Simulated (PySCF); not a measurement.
Gas-phase reaction: 2 SnCl₃ + SnF₄ = 3 SnCl₂ + 2 F₂

Computed with PySCF and rigid-rotor harmonic-oscillator thermochemistry at 1 bar. † marks an energy on the PBE0/def2-TZVP geometry and frequencies; other levels use their own. MP2 freezes the core. Open shells (unrestricted): SnCl₃ (multiplicity 2); the rest are closed-shell singlets. Sn: scalar-relativistic def2 core potential, no spin-orbit coupling. SnCl₃: computed as isolated molecules; such fragments, hydroxides, amides, oligomers or adducts are transient or little studied in the gas. MP2 isn't extrapolated to the basis-set limit; its ΔH°(298 K) is 1046.2 kJ in def2-SVP and 1005.3 kJ in def2-TZVPP. The harmonic model lacks anharmonicity and excited electronic states, which grow with temperature; levels with a mode under 35 cm⁻¹ are left out. Soft modes under 120 cm⁻¹ make the harmonic entropy rough for SnCl₃, SnCl₂.

ΔH° and ΔS° at 298 K: MP2/def2-SVP† 1046 kJ, 294 J/K; MP2/def2-TZVPP† 1005 kJ, 294 J/K; PBE/def2-SVP 843 kJ, 286 J/K; PBE/def2-TZVP† 893 kJ, 294 J/K; PBE0/def2-TZVP 956 kJ, 294 J/K.

Problem. With the heat capacities included, give log10 K (1 bar) at 800, 1200, 1400, 1600, 1800 K from MP2/def2-SVP†, MP2/def2-TZVPP†, PBE/def2-SVP, PBE/def2-TZVP†, PBE0/def2-TZVP.

Solution. 
| T (K) | MP2/def2-SVP† | MP2/def2-TZVPP† | PBE/def2-SVP | PBE/def2-TZVP† | PBE0/def2-TZVP |
|---|---|---|---|---|---|
| 800 | -53.3 | -50.7 | -40.5 | -43.3 | -47.4 |
| 1200 | -30.9 | -29.1 | -22.5 | -24.2 | -27.0 |
| 1400 | -24.6 | -23.0 | -17.4 | -18.8 | -21.2 |
| 1600 | -19.8 | -18.5 | -13.6 | -14.8 | -16.9 |
| 1800 | -16.2 | -15.0 | -10.7 | -11.7 | -13.5 |
